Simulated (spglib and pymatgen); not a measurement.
This cell was written in a non-standard basis with a shifted origin.

```cif
data_Ba2O8W2
_chemical_formula_sum 'Ba2 O8 W2'
_space_group_name_H-M_alt 'P 1'
_space_group_IT_number 1
_cell_length_a 7.52485
_cell_length_b 7.52485
_cell_length_c 7.52486
_cell_angle_alpha 135.762
_cell_angle_beta 44.238
_cell_angle_gamma 115.651
loop_
_space_group_symop_operation_xyz
  'x, y, z'
loop_
_atom_site_label
_atom_site_type_symbol
_atom_site_fract_x
_atom_site_fract_y
_atom_site_fract_z
_atom_site_occupancy
Ba1 Ba 0.14806 0.14658 0.21145 1
Ba2 Ba 0.39806 0.39658 0.71145 1
O1 O 0.10215 0.58723 0.35521 1
O2 O 0.58871 0.84969 0.81671 1
O3 O 0.85117 0.04873 0.06769 1
O4 O 0.69495 0.49443 0.85521 1
O5 O 0.44397 0.95593 0.56769 1
O6 O 0.49591 0.44249 0.31671 1
O7 O 0.95741 0.69347 0.10619 1
O8 O 0.05021 0.10067 0.60619 1
W1 W 0.64806 0.64658 0.21145 1
W2 W 0.89806 0.89658 0.71145 1
```

Reduce this cell to its standard setting and name the space group.

Tetragonal, point group 4/m, Pearson symbol tI24; the primitive cell holds 12 atoms. Sites, in one of the equivalent choices of origin:

Space group I4₁/a, origin choice 1 (No. 88); a = 5.667 Å, b = 5.667 Å, c = 12.739 Å, α = 90.00°, β = 90.00°, γ = 90.00°

```csv
atom,site,symmetry,x,y,z
Ba,4b,-4..,0.0000,0.0000,0.5000
W,4a,-4..,0.0000,0.0000,0.0000
O,16f,1,0.2308,0.3745,0.1714
```

The structure is the DFT-relaxed one (GGA, GGA+U or r2SCAN) of Materials Project entry mp-19048. Analysis: spglib and pymatgen, 0.01 Å.
